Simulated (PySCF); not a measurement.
Zr(OH)3(NH2) (H₅NO₃Zr), SMILES [NH2][Zr]([OH])([OH])[OH], multiplicity 1.

Geometry: B3LYP-D3(BJ)/def2-SVP. The multiplicity is an assumed one; no other spin state was optimised. The structure was generated by enumeration; whether it is a known compound was not checked. The def2 effective core potentials stand for the cores of Zr; spin–orbit coupling is left out. Other conformers were not sampled.

Computed with PBE/def2-TZVP run with PySCF.

Symmetry labels are those of the subgroup Cs that the program uses (full group Cs).

Computed valence orbital energies around the gap with their symmetry:
```
orbital  symmetry  energy (eV)
-------  --------  -----------
HOMO−7         A'        -8.56
HOMO−6         A'        -7.79
HOMO−5         A"        -7.71
HOMO−4         A"        -7.29
HOMO−3         A'        -7.25
HOMO−2         A'        -7.00
HOMO−1         A"        -6.77
HOMO           A'        -5.49
LUMO           A'        -0.68
LUMO+1         A"        -0.54
LUMO+2         A'        -0.13
LUMO+3         A"        -0.01
```
